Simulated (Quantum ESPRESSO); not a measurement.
# Complex bands of LiBeF3 (cubic perovskite type) under compression and tension, part 2 of 4

Wanted: energy, gap and decay constants of LiBeF3 (cubic perovskite type) over a range of lattice constants.

Quantum ESPRESSO 7.5; plane-wave DFT, PBE, GBRV ultrasoft pseudopotentials.

So far: Set-up; Ground state, a = 3.357 Å.

The structure was built from a prototype and need not be the compound's stable phase.

### Step 3. Complex bands with pwcond.x, a = 3.357 Å

Level of this step: complex band structure by pwcond; plane-wave DFT, PBE, GBRV ultrasoft pseudopotentials (Quantum ESPRESSO).

ikind = 0 solves one period of the crystal for all kz, real and complex, at each energy and k across. ewind and epsproj trim the two-dimensional plane-wave basis; nz1 sets the subslabs.

Contents of a0.cbs.in:

```
&inputcond
  outdir = './out'
  prefixl = 'a0.scf'
  band_file = 'a0.cbs'
  ikind = 0
  ewind = 4.0
  epsproj = 1e-05
  nz1 = 7
  energy0 = 9.45
  denergy = -0.35
/
3
  0.00000000 0.00000000 1.00000000
  0.50000000 0.00000000 1.00000000
  0.50000000 0.50000000 1.00000000
31
```

The run is started by

```sh
> OMP_NUM_THREADS=1 mpirun -n 2 pwcond.x -in a0.cbs.in > a0.cbs.out
```

Log:

```text
[banner, memory and clock lines left out]
Program PWCOND v.7.5 starts

          URL

     ./out/a0.scf.save/

     IMPORTANT: XC functional enforced from input :
     Exchange-correlation= PBE
                           (   1   4   3   4   0   0   0)
     Any further DFT definition will be discarded
     Please, verify this is what you really want

     Reading collected, re-writing distributed wavefunctions

===== INPUT FILE containing the left lead =====

     GEOMETRY:

     lattice parameter (alat)  =       6.3438  a.u.
     the volume                =     255.2999 (a.u.)^3
     the cross section         =      40.2439 (a.u.)^2
     l of the unit cell        =       1.0000 (alat)
     number of atoms/cell      =            5
     number of atomic types    =            3

     crystal axes: (cart. coord. in units of alat)
               a(1) = (  1.0000  0.0000  0.0000 )
               a(2) = (  0.0000  1.0000  0.0000 )
               a(3) = (  0.0000  0.0000  1.0000 )

   Cartesian axes

     site n.     atom                  positions (alat units)
          1        Li     tau(  1)=(  0.0000  0.0000  1.0000  )
          2        F      tau(  2)=(  0.5000  0.5000  1.0000  )
          3        Be     tau(  3)=(  0.5000  0.5000  0.5000  )
          4        F      tau(  4)=(  0.5000  0.0000  0.5000  )
          5        F      tau(  5)=(  0.0000  0.5000  0.5000  )

     nr1s                      =           25
     nr2s                      =           25
     nr3s                      =           25
     nr1sx                     =           25
     nr2sx                     =           25
     nr3sx                     =           25
     nr1                       =           30
     nr2                       =           30
     nr3                       =           30
     nr1x                      =           30
     nr2x                      =           30
     nr3x                      =           30

 _______________________________
  Radii of nonlocal spheres:

     type       ibeta     ang. mom.          radius (alat units)
       Li         1         0                    0.3178
       Li         2         0                    0.3178
       Li         3         0                    0.3178
       Li         4         1                    0.3178
       Li         5         1                    0.3178
       F          1         0                    0.2226
       F          2         0                    0.2226
       F          3         1                    0.2226
       F          4         1                    0.2226
       Be         1         0                    0.2548
       Be         2         0                    0.2548
       Be         3         0                    0.2548
       Be         4         1                    0.2548
       Be         5         1                    0.2548
       Be         6         2                    0.2548
----- General information -----

----- Complex band structure calculation -----

     nrx                       =           25
     nry                       =           25
     nz1                       =            7

     energy0               =         9.4E+00
     denergy               =        -3.5E-01
     nenergy               =         31
     ecut2d                =         4.0E+01
     ewind                 =         4.0E+00
     epsproj               =         1.0E-05

     number of k_|| points=    3
                       cryst. coord.
        k(    1) = (   0.0000000   0.0000000), wk =   0.3333333
        k(    2) = (   0.5000000   0.0000000), wk =   0.3333333
        k(    3) = (   0.5000000   0.5000000), wk =   0.3333333
----- Information about left lead -----

     nocros                   =           17
     noins                    =           30
     norb                     =           64
     norbf                    =           64
     nrz                      =           25

      iorb      type   ibeta   ang. mom.   m       position (alat)
        1        1       1        0        1   taunew(   1)=(  0.0000  0.0000  0.0000)
        2        1       2        0        1   taunew(   2)=(  0.0000  0.0000  0.0000)
        3        1       3        0        1   taunew(   3)=(  0.0000  0.0000  0.0000)
        4        1       4        1        1   taunew(   4)=(  0.0000  0.0000  0.0000)
        5        1       4        1        2   taunew(   5)=(  0.0000  0.0000  0.0000)
        6        1       4        1        3   taunew(   6)=(  0.0000  0.0000  0.0000)
        7        1       5        1        1   taunew(   7)=(  0.0000  0.0000  0.0000)
        8        1       5        1        2   taunew(   8)=(  0.0000  0.0000  0.0000)
        9        1       5        1        3   taunew(   9)=(  0.0000  0.0000  0.0000)
       10        2       1        0        1   taunew(  10)=(  0.5000  0.5000  0.0000)
       11        2       2        0        1   taunew(  11)=(  0.5000  0.5000  0.0000)
       12        2       3        1        1   taunew(  12)=(  0.5000  0.5000  0.0000)
       13        2       3        1        2   taunew(  13)=(  0.5000  0.5000  0.0000)
       14        2       3        1        3   taunew(  14)=(  0.5000  0.5000  0.0000)
       15        2       4        1        1   taunew(  15)=(  0.5000  0.5000  0.0000)
       16        2       4        1        2   taunew(  16)=(  0.5000  0.5000  0.0000)
       17        2       4        1        3   taunew(  17)=(  0.5000  0.5000  0.0000)
       18        3       1        0        1   taunew(  18)=(  0.5000  0.5000  0.5000)
       19        3       2        0        1   taunew(  19)=(  0.5000  0.5000  0.5000)
       20        3       3        0        1   taunew(  20)=(  0.5000  0.5000  0.5000)
       21        3       4        1        1   taunew(  21)=(  0.5000  0.5000  0.5000)
       22        3       4        1        2   taunew(  22)=(  0.5000  0.5000  0.5000)
       23        3       4        1        3   taunew(  23)=(  0.5000  0.5000  0.5000)
       24        3       5        1        1   taunew(  24)=(  0.5000  0.5000  0.5000)
       25        3       5        1        2   taunew(  25)=(  0.5000  0.5000  0.5000)
       26        3       5        1        3   taunew(  26)=(  0.5000  0.5000  0.5000)
       27        3       6        2        1   taunew(  27)=(  0.5000  0.5000  0.5000)
       28        3       6        2        2   taunew(  28)=(  0.5000  0.5000  0.5000)
       29        3       6        2        3   taunew(  29)=(  0.5000  0.5000  0.5000)
       30        3       6        2        4   taunew(  30)=(  0.5000  0.5000  0.5000)
       31        3       6        2        5   taunew(  31)=(  0.5000  0.5000  0.5000)
       32        2       1        0        1   taunew(  32)=(  0.5000  0.0000  0.5000)
       33        2       2        0        1   taunew(  33)=(  0.5000  0.0000  0.5000)
       34        2       3        1        1   taunew(  34)=(  0.5000  0.0000  0.5000)
       35        2       3        1        2   taunew(  35)=(  0.5000  0.0000  0.5000)
       36        2       3        1        3   taunew(  36)=(  0.5000  0.0000  0.5000)
       37        2       4        1        1   taunew(  37)=(  0.5000  0.0000  0.5000)
       38        2       4        1        2   taunew(  38)=(  0.5000  0.0000  0.5000)
       39        2       4        1        3   taunew(  39)=(  0.5000  0.0000  0.5000)
       40        2       1        0        1   taunew(  40)=(  0.0000  0.5000  0.5000)
       41        2       2        0        1   taunew(  41)=(  0.0000  0.5000  0.5000)
       42        2       3        1        1   taunew(  42)=(  0.0000  0.5000  0.5000)
       43        2       3        1        2   taunew(  43)=(  0.0000  0.5000  0.5000)
       44        2       3        1        3   taunew(  44)=(  0.0000  0.5000  0.5000)
       45        2       4        1        1   taunew(  45)=(  0.0000  0.5000  0.5000)
       46        2       4        1        2   taunew(  46)=(  0.0000  0.5000  0.5000)
       47        2       4        1        3   taunew(  47)=(  0.0000  0.5000  0.5000)
       48        1       1        0        1   taunew(  48)=(  0.0000  0.0000  1.0000)
       49        1       2        0        1   taunew(  49)=(  0.0000  0.0000  1.0000)
       50        1       3        0        1   taunew(  50)=(  0.0000  0.0000  1.0000)
       51        1       4        1        1   taunew(  51)=(  0.0000  0.0000  1.0000)
       52        1       4        1        2   taunew(  52)=(  0.0000  0.0000  1.0000)
       53        1       4        1        3   taunew(  53)=(  0.0000  0.0000  1.0000)
       54        1       5        1        1   taunew(  54)=(  0.0000  0.0000  1.0000)
       55        1       5        1        2   taunew(  55)=(  0.0000  0.0000  1.0000)
       56        1       5        1        3   taunew(  56)=(  0.0000  0.0000  1.0000)
       57        2       1        0        1   taunew(  57)=(  0.5000  0.5000  1.0000)
       58        2       2        0        1   taunew(  58)=(  0.5000  0.5000  1.0000)
       59        2       3        1        1   taunew(  59)=(  0.5000  0.5000  1.0000)
       60        2       3        1        2   taunew(  60)=(  0.5000  0.5000  1.0000)
       61        2       3        1        3   taunew(  61)=(  0.5000  0.5000  1.0000)
       62        2       4        1        1   taunew(  62)=(  0.5000  0.5000  1.0000)
       63        2       4        1        2   taunew(  63)=(  0.5000  0.5000  1.0000)
       64        2       4        1        3   taunew(  64)=(  0.5000  0.5000  1.0000)
    k slab    z(k)  z(k+1)     crossing(iorb=1,norb)
    1   0.0000 0.0400 0.0400   1111111111111111100000000000000000000000000000000000000000000000
    2   0.0400 0.0800 0.0400   1111111111111111100000000000000000000000000000000000000000000000
    3   0.0800 0.1200 0.0400   1111111111111111100000000000000000000000000000000000000000000000
    4   0.1200 0.1600 0.0400   1111111111111111100000000000000000000000000000000000000000000000
    5   0.1600 0.2000 0.0400   1111111111111111100000000000000000000000000000000000000000000000
    6   0.2000 0.2400 0.0400   1111111111111111100000000000000000000000000000000000000000000000
    7   0.2400 0.2800 0.0400   1111111110000000011111111111111111111111111111100000000000000000
    8   0.2800 0.3200 0.0400   1111111110000000011111111111111111111111111111100000000000000000
    9   0.3200 0.3600 0.0400   0000000000000000011111111111111111111111111111100000000000000000
   10   0.3600 0.4000 0.0400   0000000000000000011111111111111111111111111111100000000000000000
   11   0.4000 0.4400 0.0400   0000000000000000011111111111111111111111111111100000000000000000
   12   0.4400 0.4800 0.0400   0000000000000000011111111111111111111111111111100000000000000000
   13   0.4800 0.5200 0.0400   0000000000000000011111111111111111111111111111100000000000000000
   14   0.5200 0.5600 0.0400   0000000000000000011111111111111111111111111111100000000000000000
   15   0.5600 0.6000 0.0400   0000000000000000011111111111111111111111111111100000000000000000
   16   0.6000 0.6400 0.0400   0000000000000000011111111111111111111111111111100000000000000000
   17   0.6400 0.6800 0.0400   0000000000000000011111111111111111111111111111100000000000000000
   18   0.6800 0.7200 0.0400   0000000000000000011111111111111111111111111111111111111100000000
   19   0.7200 0.7600 0.0400   0000000000000000011111111111111111111111111111111111111100000000
   20   0.7600 0.8000 0.0400   0000000000000000000000000000000000000000000000011111111111111111
   21   0.8000 0.8400 0.0400   0000000000000000000000000000000000000000000000011111111111111111
   22   0.8400 0.8800 0.0400   0000000000000000000000000000000000000000000000011111111111111111
   23   0.8800 0.9200 0.0400   0000000000000000000000000000000000000000000000011111111111111111
   24   0.9200 0.9600 0.0400   0000000000000000000000000000000000000000000000011111111111111111
   25   0.9600 1.0000 0.0400   0000000000000000000000000000000000000000000000011111111111111111
 ngper, shell number =          129          21
 ngper, n2d =          129          98
---  E-Ef =    9.4500000  k =    0.0000000   0.0000000
---  ie =          1  ik =          1
 Nchannels of the left tip =            1
 Right moving states:
   k1(2pi/a)   k2(2pi/a)   E-Ef (eV)
   0.2845291   0.0000000   9.4500000
 Left moving states:
   k1(2pi/a)   k2(2pi/a)   E-Ef (eV)
  -0.2845291  -0.0000000   9.4500000

---  E-Ef =    9.1000000  k =    0.0000000   0.0000000
---  ie =          2  ik =          1
 Nchannels of the left tip =            1
 Right moving states:
   k1(2pi/a)   k2(2pi/a)   E-Ef (eV)
   0.2265055   0.0000000   9.1000000
 Left moving states:
   k1(2pi/a)   k2(2pi/a)   E-Ef (eV)
  -0.2265055  -0.0000000   9.1000000
[... further energies and points left out ...]
---  E-Ef =   -0.7000000  k =    0.5000000   0.5000000
---  ie =         30  ik =          3
 Nchannels of the left tip =            2
 Right moving states:
   k1(2pi/a)   k2(2pi/a)   E-Ef (eV)
   0.2372463  -0.0000000  -0.7000000
   0.2372463  -0.0000000  -0.7000000
 Left moving states:
   k1(2pi/a)   k2(2pi/a)   E-Ef (eV)
  -0.2372463  -0.0000000  -0.7000000
  -0.2372463  -0.0000000  -0.7000000

---  E-Ef =   -1.0500000  k =    0.5000000   0.5000000
---  ie =         31  ik =          3
 Nchannels of the left tip =            2
 Right moving states:
   k1(2pi/a)   k2(2pi/a)   E-Ef (eV)
   0.1724866   0.0000000  -1.0500000
   0.1724866   0.0000000  -1.0500000
 Left moving states:
   k1(2pi/a)   k2(2pi/a)   E-Ef (eV)
  -0.1724866  -0.0000000  -1.0500000
  -0.1724866  -0.0000000  -1.0500000

Note: The following floating-point exceptions are signalling: IEEE_UNDERFLOW_FLAG IEEE_DENORMAL
Note: The following floating-point exceptions are signalling: IEEE_UNDERFLOW_FLAG IEEE_DENORMAL
```

Elapsed: 52 s, on 2 MPI ranks of Intel Xeon Platinum 8259CL at 2.50GHz (Skylake/Cascade Lake), shared host; peak memory 0.14 GiB; 1.7 min of CPU time.

This step gave:

```
peak of the smallest κ at the zone centre : 0.666 Å⁻¹
energy of the peak at the zone centre     : 3.5 eV
```

K across = (0, 0) in the cell's reciprocal vectors; values within 0.0025 1/Å of each other count once, columns are sorted by size at each energy, a dash where no further value was kept. Table of Im kz of the slowest decaying states by energy, zero at the highest filled level of the SCF mesh:

| energy (eV) | decay 1 (Å⁻¹) | decay 2 (Å⁻¹) | decay 3 (Å⁻¹) |
| --- | --- | --- | --- |
| -1.05 | 0.354 | 0.378 | 1.32 |
| -0.70 | 0.205 | 0.32 | 0.546 |
| 0.00 | 0.424 | 0.581 | 0.722 |
| 0.35 | 0.486 | 0.655 | 0.775 |
| 1.05 | 0.57 | 0.766 | 0.848 |
| 1.40 | 0.599 | 0.81 | 0.874 |
| 2.10 | 0.639 | 0.883 | 0.914 |
| 2.45 | 0.652 | 0.914 | 0.928 |
| 2.80 | 0.66 | 0.94 | 1.31 |
| 3.50 | 0.666 | 0.956 | 0.991 |
| 3.85 | 0.664 | 0.962 | 1.01 |
| 4.55 | 0.649 | 0.968 | 1.05 |
| 4.90 | 0.637 | 0.969 | 1.07 |
| 5.60 | 0.601 | 0.968 | 1.10 |
| 5.95 | 0.577 | 0.966 | 1.12 |
| 6.30 | 0.548 | 0.962 | 1.13 |
| 7.00 | 0.468 | 0.952 | 1.16 |
| 7.35 | 0.414 | 0.946 | 1.18 |
| 8.05 | 0.237 | 0.93 | 1.13 |
| 8.40 | 0.921 | 1.10 | 1.23 |
| 9.10 | 0.899 | 1.04 | 1.22 |
| 9.45 | 0.887 | 1.01 | 1.20 |

K across = (1/2, 0) in the cell's reciprocal vectors; values within 0.0025 1/Å of each other count once, columns are sorted by size at each energy, a dash where no further value was kept. Table of Im kz of the slowest decaying states by energy, zero at the highest filled level of the SCF mesh:

| energy (eV) | decay 1 (Å⁻¹) | decay 2 (Å⁻¹) | decay 3 (Å⁻¹) |
| --- | --- | --- | --- |
| -1.05 | 0.392 | 0.966 | 1.53 |
| -0.70 | 0.322 | 0.336 | 0.489 |
| 0.00 | 0.085 | 0.552 | 0.578 |
| 0.35 | 0.363 | 0.608 | 0.638 |
| 1.05 | 0.602 | 0.682 | 0.698 |
| 1.40 | 0.684 | 0.707 | 0.721 |
| 2.10 | 0.74 | 0.758 | 0.816 |
| 2.45 | 0.751 | 0.773 | 0.869 |
| 2.80 | 0.759 | 0.786 | 0.916 |
| 3.50 | 0.766 | 0.807 | 0.991 |
| 3.85 | 0.766 | 0.815 | 1.02 |
| 4.55 | 0.759 | 0.826 | 1.07 |
| 4.90 | 0.752 | 0.83 | 1.08 |
| 5.60 | 0.733 | 0.835 | 1.10 |
| 5.95 | 0.72 | 0.836 | 1.11 |
| 6.30 | 0.705 | 0.835 | 1.11 |
| 7.00 | 0.668 | 0.832 | 1.10 |
| 7.35 | 0.645 | 0.828 | 1.10 |
| 8.05 | 0.59 | 0.818 | 1.08 |
| 8.40 | 0.556 | 0.812 | 1.05 |
| 9.10 | 0.469 | 0.796 | 0.99 |
| 9.45 | 0.412 | 0.786 | 0.955 |

K across = (1/2, 1/2) in the cell's reciprocal vectors; values within 0.0025 1/Å of each other count once, columns are sorted by size at each energy, a dash where no further value was kept. Table of Im kz of the slowest decaying states by energy, zero at the highest filled level of the SCF mesh:

| energy (eV) | decay 1 (Å⁻¹) | decay 2 (Å⁻¹) | decay 3 (Å⁻¹) |
| --- | --- | --- | --- |
| -1.05 | 0.203 | 1.17 | 1.63 |
| -0.70 | 0.298 | 1.39 | 1.50 |
| -0.35 | 0.363 | 1.28 | 1.51 |
| 0.00 | 0.414 | 1.58 | 1.63 |
| 0.35 | 0.331 | 0.455 | 1.24 |
| 0.70 | 0.461 | 0.489 | 1.43 |
| 1.05 | 0.519 | 0.557 | 1.53 |
| 1.40 | 0.544 | 0.634 | 1.50 |
| 1.75 | 0.565 | 0.699 | 1.46 |
| 2.10 | 0.584 | 0.754 | 1.43 |
| 2.45 | 0.599 | 0.801 | 1.40 |
| 2.80 | 0.613 | 0.842 | 1.37 |
| 3.15 | 0.624 | 0.877 | 1.34 |
| 3.50 | 0.634 | 0.908 | 1.31 |
| 3.85 | 0.641 | 0.934 | 1.28 |
| 4.55 | 0.652 | 0.973 | 1.22 |
| 4.90 | 0.655 | 0.987 | 1.20 |
| 5.25 | 0.657 | 0.998 | 1.17 |
| 5.60 | 0.657 | 1.01 | 1.15 |
| 5.95 | 0.656 | 1.01 | 1.12 |
| 6.30 | 0.654 | 1.01 | 1.09 |
| 6.65 | 0.65 | 1.01 | 1.07 |
| 7.00 | 0.645 | 1.01 | 1.04 |
| 7.35 | 0.638 | 1.01 | 1.01 |
| 7.70 | 0.631 | 0.984 | 0.999 |
| 8.05 | 0.621 | 0.955 | 0.989 |
| 8.40 | 0.611 | 0.924 | 0.978 |
| 8.75 | 0.598 | 0.891 | 0.965 |
| 9.10 | 0.584 | 0.856 | 0.949 |
| 9.45 | 0.568 | 0.819 | 0.897 |

### Step 4. SCF with pw.x, a = 3.464 Å

Contents of a1.scf.in:

```
&control
  prefix = 'a1.scf'
  outdir = './out'
  pseudo_dir = './pseudo'
  calculation = 'scf'
  tprnfor = .true.
/
&system
  ibrav = 0
  nat = 5
  ntyp = 3
  ecutwfc = 40
  ecutrho = 200
  occupations = 'fixed'
  nbnd = 18
/
&electrons
  conv_thr = 1e-09
  mixing_beta = 0.6
  electron_maxstep = 120
/
ATOMIC_SPECIES
  Li  6.9400  li_pbe_v1.4.uspp.F.UPF
  F   18.9984  f_pbe_v1.4.uspp.F.UPF
  Be  9.0122  be_pbe_v1.4.uspp.F.UPF
CELL_PARAMETERS angstrom
  3.46400000000000 0.00000000000000 0.00000000000000
  0.00000000000000 3.46400000000000 0.00000000000000
  0.00000000000000 0.00000000000000 3.46400000000000
ATOMIC_POSITIONS crystal
  Li  0.000000000000 0.000000000000 0.000000000000
  F   0.500000000000 0.500000000000 0.000000000000
  Be  0.500000000000 0.500000000000 0.500000000000
  F   0.500000000000 0.000000000000 0.500000000000
  F   0.000000000000 0.500000000000 0.500000000000
K_POINTS automatic
  8 8 8 0 0 0
```

The run is started by

```sh
> OMP_NUM_THREADS=1 mpirun -n 2 pw.x -nk 2 -in a1.scf.in > a1.scf.out
```

Log:

```text
[banner, memory and clock lines left out]
Program PWSCF v.7.5 starts
[...]
Message from routine setup:
[...]
number of electrons       =        28.00
     number of Kohn-Sham states=           18
     kinetic-energy cutoff     =      40.0000  Ry
     charge density cutoff     =     200.0000  Ry
[...]
number of k points=    35
[...]
Dense  grid:    13397 G-vectors     FFT dimensions: (  30,  30,  30)
[...]
Starting wfcs are   22 randomized atomic wfcs
[...]
estimated scf accuracy    <       0.11619320 Ry
[...]
estimated scf accuracy    <       0.03028219 Ry
[...]
estimated scf accuracy    <       0.00127799 Ry
[...]
estimated scf accuracy    <       0.00008291 Ry
[...]
estimated scf accuracy    <       0.00000197 Ry
[...]
estimated scf accuracy    <       0.00000024 Ry
[...]
estimated scf accuracy    <          8.1E-09 Ry
[...]
estimated scf accuracy    <          3.7E-09 Ry
[...]
highest occupied, lowest unoccupied level (ev):     2.6081   10.3135
!    total energy              =    -189.13917976 Ry
     estimated scf accuracy    <          6.8E-12 Ry
[...]
one-electron contribution =     -90.07206548 Ry
     hartree contribution      =      55.13861539 Ry
     xc contribution           =     -36.87667758 Ry
     ewald contribution        =    -117.32905209 Ry
     convergence has been achieved in   9 iterations
[...]
Total force =     0.000000     Total SCF correction =     0.000000
[...]
```

Elapsed: 9 s, on 2 MPI ranks; peak memory 0.16 GiB.

This step gave:

* free energy: -2573.3696 eV
* valence top, on the run's zero: 2.608 eV
* conduction bottom, on the run's zero: 10.31 eV
* gap by band count: 7.705 eV

(Continued in part 3 of 4.)

[Logs are printed without paths, hosts, clocks, repeated set-up lines and the standing remarks that a program may print on its own settings, such as how far it seeks lower states.]

[Hosts, paths, dates, database ids (printed as entryN), source tags and the programs' standing remarks are cut or masked in the printed files.]

[Maps of the electrostatic potential energy from the unnamed code leave out the sawtooth potential of an applied field or a dipole correction, so their vacuum need not be flat; planar profiles and work functions include it.]
